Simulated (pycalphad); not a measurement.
Phase fractions of Mg-6.096Zn-2.815Cu (wt.%)

Computed with pycalphad from the COST 507 light-alloy database (1999), at 1 atm. The database dates from 1999; later assessments differ in places, in temperatures and in the compounds included. Amounts are mole fractions of atoms. Kinetics are ignored, which matters at the lower temperatures.

```csv
T (K),LIQUID,HCP_A3,LAVES_C15
900,1.000,-,-
875,0.577,0.423,-
850,0.367,0.633,-
825,0.266,0.734,-
800,0.206,0.794,-
775,0.168,0.832,-
750,0.141,0.859,-
725,0.122,0.878,-
700,-,0.961,0.039
675,-,0.960,0.040
650,-,0.959,0.041
625,-,0.958,0.042
600,-,0.958,0.042
575,-,0.957,0.043
550,-,0.956,0.044
525,-,0.955,0.045
500,-,0.954,0.046
475,-,0.953,0.047
450,-,0.952,0.048
425,-,0.951,0.049
400,-,0.950,0.050
375,-,0.949,0.051
350,-,0.949,0.051
```

Database names, with the compositions (at.%) that they take in these runs: LAVES_C15: Zn 37-44 Mg 33 Cu 22-29. HCP_A3 is hcp.
